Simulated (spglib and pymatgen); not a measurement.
```cif
data_H4Ag4Li2O20P6
_chemical_formula_sum 'Li2 Ag4 H4 P6 O20'
_space_group_name_H-M_alt 'P-1'
_space_group_IT_number 2
_space_group_name_Hall '-P 1'
_cell_length_a 7.57259
_cell_length_b 7.59241
_cell_length_c 8.37928
_cell_angle_alpha 72.825
_cell_angle_beta 73.961
_cell_angle_gamma 71.832
loop_
_atom_site_label
_atom_site_type_symbol
_atom_site_symmetry_multiplicity
_atom_site_Wyckoff_symbol
_atom_site_fract_x
_atom_site_fract_y
_atom_site_fract_z
_atom_site_occupancy
Li1 Li 2 i 0.09500 0.29010 0.33230 1
Ag1 Ag 2 i 0.34440 0.56450 0.40260 1
Ag2 Ag 2 i 0.58160 0.70080 0.01540 1
H1 H 2 i 0.22700 0.01120 0.17330 1
H2 H 2 i 0.61950 0.00670 0.73420 1
P1 P 2 i 0.74030 0.24340 0.26840 1
P2 P 2 i 0.09930 0.71370 0.09390 1
P3 P 2 i 0.26470 0.17070 0.67140 1
O1 O 2 i 0.83180 0.26850 0.39350 1
O2 O 2 i 0.57120 0.39200 0.21400 1
O3 O 2 i 0.68080 0.04740 0.33750 1
O4 O 2 i 0.90380 0.21220 0.10560 1
O5 O 2 i 0.43680 0.20500 0.69800 1
O6 O 2 i 0.17760 0.29390 0.52520 1
O7 O 2 i 0.11240 0.17060 0.84600 1
O8 O 2 i 0.23660 0.79150 0.13390 1
O9 O 2 i 0.11910 0.50560 0.14800 1
O10 O 2 i 0.27550 0.08980 0.21700 1
```

Question: Compute the powder pattern for neutron radiation (λ = 1.5401 Å).

Answer: Simulated powder pattern, neutron, λ = 1.5401 Å (kinematic, ideal powder, no thermal factors, coherent scattering alone; the 30 strongest lines at most, above 1 %, up to 2θ = 90°):

| 2θ (°) | d (Å) | I/Imax (%) | hkl |
|---|---|---|---|
| 15.09 | 5.865 | 100 | (101) |
| 15.40 | 5.746 | 19 | (110) |
| 15.56 | 5.689 | 55 | (111) |
| 25.34 | 3.511 | 67 | (020) |
| 28.14 | 3.168 | 44 | (212) |
| 28.18 | 3.163 | 30 | (-1 0 2) |
| 29.81 | 2.994 | 22 | (-2 0 1) |
| 31.09 | 2.873 | 22 | (2 -1 0)+(220) |
| 33.71 | 2.656 | 19 | (013) |
| 34.05 | 2.630 | 29 | (103) |
| 36.80 | 2.439 | 32 | (-1 2 2) |
| 37.41 | 2.401 | 38 | (2 -1 2) |
| 37.43 | 2.400 | 23 | (223) |
| 38.05 | 2.362 | 25 | (321) |
| 40.18 | 2.242 | 20 | (-2 1 2) |
| 42.43 | 2.128 | 41 | (1 3 -1) |
| 44.68 | 2.026 | 25 | (332) |
| 48.81 | 1.864 | 21 | (142) |
| 49.67 | 1.833 | 19 | (0 -3 2) |
| 51.20 | 1.782 | 24 | (1 -1 4) |
| 51.99 | 1.757 | 18 | (2 -3 0)+(240) |
| 59.48 | 1.552 | 16 | (325) |
| 63.36 | 1.466 | 17 | (404) |
| 64.04 | 1.452 | 18 | (352) |
| 68.21 | 1.373 | 19 | (524) |
| 79.17 | 1.209 | 26 | (620)+(4 -1 5) |
| 81.44 | 1.180 | 21 | (463) |
| 84.06 | 1.150 | 39 | (317) |
| 87.07 | 1.118 | 16 | (-2 4 5)+(437) |
| 87.41 | 1.114 | 20 | (037) |

Structure: Materials Project mp-695951, relaxed with DFT. Analysis: spglib and pymatgen, 0.01 Å.
